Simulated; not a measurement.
# Quasi-harmonic thermodynamics of HfTe (hypothetical, Fm-3m), part 3 of 3

Wanted: α(T), C_P(T) and B(T) of HfTe (hypothetical) in the quasi-harmonic approximation. The crystal structure is hypothetical: it was made by swapping elements on a known structure type.

DFT PBEsol, scalar-relativistic, plane waves, PAW.

So far. Step 2 (Probe on a coarse mesh): The start is under 87 GPa at this level and looks like a metal on this mesh. Step 5 (Relaxing to small residual forces and stress): The residual pressure is -8.7e-5 GPa, small enough for phonons. The relaxed cell has a = 5.748 Å (conventional setting).

### 8. Phonons of the refused cell

The study refused this cell, so its phonons are run alone to see which modes are imaginary.

Input file input.yaml:

```yaml
crystal:
  lattice:
    - [0.0, 2.8741220253, 2.8741220253]
    - [2.8741220253, 0.0, 2.8741220253]
    - [2.8741220253, 2.8741220253, 0.0]
  atoms:
    - { symbol: Hf, position: [0.0, 0.0, 0.0] }
    - { symbol: Te, position: [0.5, 0.5, 0.5] }
kpoints:
  mp_grid: { grid: [12, 12, 12] }
hamiltonian:
  xc: pbesol
scf:
  occupations: { method: methfessel_paxton, width: 0.15 }
output:
  eigenvalues: true
phonons:
  method: dfpt
  qmesh: [4, 4, 4]
  temperatures: { t_max: 1000, t_step: 50 }
  qpath:
    path:
      - [[0.0, 0.0, 0.0], [0.5, 0.0, 0.5], [0.625, 0.25, 0.625]]
      - [[0.375, 0.375, 0.75], [0.0, 0.0, 0.0], [0.5, 0.5, 0.5], [0.5, 0.25, 0.75], [0.5, 0.0, 0.5]]
    npoints: 10
```

The run is started by

```bash
> dft run input.yaml --threads 4 --pin off --max-ram 8192MiB --backend cpu --events-out ev --progress --plain --runs-dir out
```

Numbers of over 12 decimals in the logs are rounded to 6 here.

Output:

```text
[...]
Crystal: 2 atoms, lattice volume = 47.484 Å³
Basis set: ecut = 420 eV, 941 PW (Γ), exchange–correlation on 60×60×60 points (8 copies of the dense FFT grid, shifted against one another)
Bands: 26, of which v1, the nominal top of the filled ones, is band 21 counted from 1 (20 counted from 0)
Symmetry: 48 space group operations
k-points: 72 of 1728
[...]
SCF iter   1: F=—  HF=-22499.990431 eV  |F-HF|=—  |Δ(HF+E_count)|=         —  Δρ=3.73e-3  dr2=8.20e-3  ethr=1.77e-3  ⟨swp⟩=5.1  Hψ=7272  notcnv=0
[...]
SCF iter  11: F=-22499.987234 eV  HF=-22499.987234 eV  |F-HF|=3.64e-12  |Δ(HF+E_count)|=  1.09e-11  S|Δr|=    0.00e0  Δρ=1.38e-8  dr2=5.34e-14  ethr=1.00e-12  ⟨swp⟩=5.0  Hψ=7351  notcnv=0
SCF 1 converged in 11 iterations: F = -22499.987234 eV  dr2 = 5.34e-14
[...]
SCF iter   3: F=-22499.987234 eV  HF=-22499.987234 eV  |F-HF|=3.64e-12  |Δ(HF+E_count)|=    0.00e0  S|Δr|=    0.00e0  Δρ=5.35e-8  dr2=1.63e-12  ethr=1.00e-12  ⟨swp⟩=1.0  Hψ=4032  notcnv=0
SCF 2 converged in 3 iterations: F = -22499.987234 eV  dr2 = 1.63e-12
phonons: the bands overlap, so this run is a metal and interpolates without the dipole-dipole term. If the crystal is really an insulator or semiconductor, its LO-TO splitting is missing
NSCF: frozen V_eff on 72 k-points
[...]
DFPT response loops at q = (0, 0, 0) (fractional): preconditioner auto → Kerker (q_TF=auto, 2.673 Å⁻¹) (partly filled bands, converged f_vac=0.000); β = 1.00, the filter's whole step (`scf.mixing.beta` (0.50) is not read by the response loops under this deck's `scf.mixing.preconditioner`; to damp them name `kerker` or `kerker_dos`, under which they read `scf.mixing.beta`, and type it under 1.00, their step now; both keys bind the ground state too); Broyden in place of MSR1
[...]
SCF converged after 11 iterations
[...]
Free energy (F): -22499.987234 eV
[...]
Internal energy: -22499.988701 eV  (E = F + TS)
E sigma→0 (E₀):  -22499.987601 eV
Entropy (-TS):   0.001467 eV (0.733 meV/atom)
Fermi energy:    17.432151 eV
[...]
--- Band table (eV; the first three rows and the last of 72) ---
  k-point 0: bands = [... 17 lower, 15.3597, 15.3597, 15.3597, 16.3359, 16.3359, 16.3359, 16.9599, 16.9599, ... 1 higher]
  k-point 1: bands = [... 17 lower, 14.5182, 14.8573, 14.8573, 16.4902, 16.4902, 16.6467, 17.5341, 17.5341, ... 1 higher]
  k-point 2: bands = [... 17 lower, 13.1842, 14.1103, 14.1103, 16.7796, 16.7796, 16.8665, 18.6525, 18.6525, ... 1 higher]
  k-point 71: bands = [... 17 lower, 11.8602, 11.9094, 11.9094, 17.6581, 17.7223, 17.7223, 19.3572, 19.7601, ... 1 higher]
--- Phonons (Γ-DFPT): 2 representative perturbations + reference (Σ response iterations 6) ---
  ASR residual: 1.642e-5 → 0.000e0 eV/Å²; symmetrization residual: 2.385e-5 eV/Å²
  ASR residual per site (eV/Å²): 1.64e-5 1.97e-6
  Γ frequencies (cm⁻¹): 0.00 0.00 0.00 135.94 135.94 135.94
--- Phonons (arbitrary-q DFPT): 8 irreducible q on the 4×4×4 mesh ---
  q = [0.0000, 0.0000, 0.0000] (star 1, of the zone-centre solve; hermiticity 9.43e-6, symmetrization 4.78e-12): 0.00 0.00 0.00 135.94 135.94 135.94
  q = [0.0000, 0.0000, 0.2500] (star 8, 2 solved perturbations on 936 of 1728 k-point pairs; hermiticity 5.25e-6, symmetrization 2.14e-12): 54.60 57.00 57.00 140.55 140.55 149.94
[...]
q = [0.0000, 0.2500, 0.2500] (star 6, 4 solved perturbations in 1608 linear systems a pass and spin channel, the states on 510 of 1728 k-point pairs; hermiticity 3.51e-6, symmetrization 8.92e-13): -30.40 -30.40 55.26 147.49 149.56 149.56
[...]
sum rule: each row above includes the acoustic sum rule's correction from the zone centre's row sums; it moved no ω² by more than (0.16 cm⁻¹)²
  mesh force constants: q→R imaginary residual 7.93e-18; ASR residual 1.642e-5 → 0.000e0 eV/Å²; symmetrization residual 7.105e-15 eV/Å²
  interpolated dispersion: 62 rows × 6 modes
  density of states and harmonic sums: on the 20×20×20 q-mesh, interpolated from the force constants of a 4×4×4 supercell (no non-analytic term)
  largest difference from the sums on the solved wave vectors: F 1.13e-2 eV, S 1.51e-5 and C_V 2.07e-6 eV/K
  zero-point energy: 0.033016 eV/cell   skipped modes (ω ≤ 0): 365, of them read as no rigid motion or as one in doubt: 362 (1.476e0 modes/cell left out, lowest -102.77 cm⁻¹)   left out of the sums: 2.46e-1 of the cell's modes: C_V's classical limit lies that fraction below 3 k_B per atom; for a crystal, a wire or a layer, F and S can be off by more, and a phonons.interpolated_qmesh denser along its periods is the remedy for the sampling
```

Wall time 6.1 min (4 threads of Intel Xeon Platinum 8375C at 2.90GHz (Ice Lake), shared host); peak memory 5.2 GiB; 23 min of CPU time.

This step gave:

```yaml
gamma_frequencies: 0, 0, 0, 135.9, 135.9, 135.9 cm⁻¹ (negative: imaginary)
lowest_frequency_on_the_path: -102.8 cm⁻¹
point_group: m-3m
highest_frequency: 165.5 cm⁻¹
```

No LO-TO term. Phonon branches along the path, in cm⁻¹:

| point | branch 1 | branch 2 | branch 3 | branch 4 | branch 5 | branch 6 |
| --- | --- | --- | --- | --- | --- | --- |
| Γ | 0 | 0 | 0 | 136 | 136 | 136 |
| halfway | -30 | -30 | 55 | 148 | 150 | 150 |
| X | -103 | -66 | -66 | 156 | 156 | 166 |
| halfway | -99 | -62 | -62 | 155 | 156 | 165 |
| U | -89 | -48 | -40 | 152 | 156 | 164 |
| jump to K | -89 | -48 | -40 | 152 | 156 | 164 |
| halfway | -22 | 64 | 77 | 137 | 148 | 152 |
| Γ | 0 | 0 | 0 | 136 | 136 | 136 |
| halfway | 55 | 57 | 57 | 141 | 141 | 150 |
| L | 25 | 84 | 84 | 142 | 142 | 156 |
| halfway | -70 | -11 | 64 | 144 | 156 | 160 |
| W | -81 | -81 | 69 | 142 | 163 | 163 |
| halfway | -96 | -73 | -30 | 152 | 158 | 165 |
| X | -103 | -66 | -66 | 156 | 156 | 166 |

The phonon branches as a text plot (rows in cm⁻¹):

```
    160 |       ****************              *******************
    149 |    *****      ************       ***     *****    ***
    138 |******              ***********************    ****
    126 |
    115 |
    104 |
     93 |
     82 |                      **              *****
     70 |   ***              **  *           **    ***   ***
     59 |      *            *  *****        *       * ***
     48 |  *                 **   **      ** **      *      *
     37 |                           *     *    *
     26 | *                **        *   *      **           *
     15 |  **                    *****  *         *
      3 |**                          ***
     -8 |    **                                       *
    -19 |       *               *
    -30 |      *           *                       *
    -41 |       *        **    *                       *      *
    -52 |        *      ***  **                     *
    -64 |        *******    *                        *  *      **
    -75 |                  *                          **** ****
    -86 |         **     **                              ****
    -97 |           *****                                    ****
         Γ           X  U|K            Γ         L        W     X
```

Tetrahedra on 20 20 20, mean over bins of 5 cm⁻¹. Table of phonon density of states by wavenumber; read off at these points:

wavenumber (cm⁻¹), phonon density of states (1/cm⁻¹/cell) and a bar:
```
     -102      0.001 
      -88      0.012 ###
      -78      0.020 ####
      -62      0.028 ######
      -52      0.021 #####
      -38      0.014 ###
      -28      0.010 ##
      -12      0.007 ##
        2      0.007 ##
       12      0.009 ##
       28      0.013 ###
       38      0.015 ###
       52      0.023 #####
       62      0.039 ########
       78      0.020 ####
       92      0.000 
      102      0.000 
      118      0.000 
      128      0.000 
      142      0.104 #######################
      152      0.123 ###########################
      158      0.138 ##############################
      168      0.007 ##
```

No LO-TO term. The modes at Γ (shares of kinetic energy by element, %):

| mode | frequency (cm⁻¹) | symmetry | Hf % | Te % |
| --- | --- | --- | --- | --- |
| 1 | 0.0 | T1u | 58 | 42 |
| 2 | 0.0 | T1u | 58 | 42 |
| 3 | 0.0 | T1u | 58 | 42 |
| 4 | 135.9 | T1u | 42 | 58 |
| 5 | 135.9 | T1u | 42 | 58 |
| 6 | 135.9 | T1u | 42 | 58 |

Displacements in mode 5 (135.9 cm⁻¹), the largest set to 1:
```
Hf1  0.00 -0.71 -0.11
Te2  0.00  1.00  0.15
```

Lowest modes at the softest wavevector of the mesh; phase exp(i q.(R + tau)). Modes at q = (0.000, 0.500, 0.500), with each element's share of the kinetic energy (negative means imaginary):

| mode | frequency (cm⁻¹) | Hf % | Te % |
| --- | --- | --- | --- |
| 1 | -102.8 | 70 | 30 |
| 2 | -66.2 | 64 | 36 |
| 3 | -66.2 | 64 | 36 |
| 4 | 155.7 | 36 | 64 |
| 5 | 155.7 | 36 | 64 |
| 6 | 165.5 | 30 | 70 |

Displacements in mode 1 (-102.8 cm⁻¹), the largest set to 1, in the home cell:
```
Hf1 1.00 0.00 0.00
Te2 0.77 0.00 0.00
```

Displacements in mode 6 (165.5 cm⁻¹), the largest set to 1, in the home cell:
```
Hf1  0.55  0.00  0.00
Te2 -1.00  0.00  0.00
```

The modes has structure finer than the step of the table below, so its rows give means over 10 cm⁻¹, whole bins alone (the curve runs from -112 to 180 cm⁻¹). Peaks (cm⁻¹: height): Hf -62.3: 0.0222, -49.5: 0.0170, 53.5: 0.0301, 66.4: 0.0379, 154.7: 0.0319; Te 156.6: 0.107.

Phonopy on the run's constants, 17x17x17 mesh, Gaussian sigma 2.1 cm⁻¹. Modes against wavenumber; means over each step; values in 1/cm⁻¹/cell:

| wavenumber (cm⁻¹) | Hf | Te |
| --- | --- | --- |
| -100 | 0.00267 | 0.00111 |
| -90 | 0.00750 | 0.00304 |
| -80 | 0.0136 | 0.00545 |
| -70 | 0.0177 | 0.00726 |
| -60 | 0.0186 | 0.00749 |
| -50 | 0.0145 | 0.00549 |
| -40 | 0.0132 | 0.00469 |
| -30 | 0.00835 | 0.00296 |
| -20 | 0.00555 | 0.00193 |
| -10 | 0.00381 | 0.00120 |
| 0 | 0.00179 | 8.4e-4 |
| 10 | 0.00423 | 0.00172 |
| 20 | 0.0104 | 0.00392 |
| 30 | 0.0121 | 0.00378 |
| 40 | 0.0127 | 0.00331 |
| 50 | 0.0202 | 0.00350 |
| 60 | 0.0272 | 0.00277 |
| 70 | 0.0305 | 0.00183 |
| 80 | 0.0125 | 3.6e-4 |
| 90 | 1.7e-4 | 8.5e-7 |
| 100 | 0 | 0 |
| 110 | 0 | 0 |
| 120 | 0 | 0 |
| 130 | 4.9e-4 | 0.00176 |
| 140 | 0.00909 | 0.0568 |
| 150 | 0.0251 | 0.0957 |
| 160 | 0.0252 | 0.0763 |
| 170 | 0.00280 | 0.00689 |

The lowest solved frequency is -103 cm⁻¹, so the cell is unstable here and gives no valid free energy.

### 9. Outcome

* lowest frequency at the solved wavevectors: -103 cm⁻¹

With imaginary harmonic modes at the relaxed cell the quasi-harmonic free energy is undefined, so no expansion is obtained for this phase at this level. The softest solved mode is 103i cm⁻¹ at q = (0, -0.5, -0.5), and 5 of 8 solved wavevectors carry a mode beyond 8i cm⁻¹. In a metal soft modes also hang on the k-mesh and the smearing, which were not converged here. The PAW files were made for PBE and are used here under another functional, for which the program regenerates the frozen cores.

[Logs are printed without paths, hosts, clocks, repeated set-up lines and the standing remarks that a program may print on its own settings, such as how far it seeks lower states.]

[Hosts, paths, dates, database ids (printed as entryN), source tags and the programs' standing remarks are cut or masked in the printed files.]

[A step with changed settings may run another functional than the one named; its input shows which.]

[Pressures of single members of a volume series are the stress at the run's cutoff; with an incomplete basis they can lie off −dE/dV of the same runs, and they are not shown converged.]
